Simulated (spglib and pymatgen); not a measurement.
Space group P6₃/mmc (No. 194); a = b = 7.395 Å, c = 6.173 Å, α = β = 90.00°, γ = 120.00°

| atom | site | symmetry | x | y | z |
|---|---|---|---|---|---|
| Cs | 2d | -6m2 | 0.6667 | 0.3333 | 0.2500 |
| Cr | 2a | -3m. | 0.0000 | 0.0000 | 0.0000 |
| Cl | 6h | mm2 | 0.1544 | 0.3089 | 0.2500 |

The cell is strained by -2 % along [111]; perpendicular directions and fractional coordinates are kept.

What space group results, and how do the sites split?

Monoclinic, point group 2/m (order 4, from 24), Pearson symbol mS20. (No energy is implied.) Sites in one of the equivalent settings:

Space group C2/c (No. 15); a = 7.308 Å, b = 12.809 Å, c = 6.123 Å, α = γ = 90.00°, β = 91.14°

| atom | site | symmetry | x | y | z |
|---|---|---|---|---|---|
| Cs | 4e | 2 | 0.0000 | 0.6667 | 0.2500 |
| Cr | 4a | -1 | 0.0000 | 0.0000 | 0.0000 |
| Cl | 8f | 1 | 0.2683 | 0.4228 | 0.2500 |
| Cl | 4e | 2 | 0.0000 | 0.1544 | 0.2500 |

Coordinates from mp-570326 of the Materials Project (computed, not measured). By spglib and pymatgen, symprec 0.01 Å.
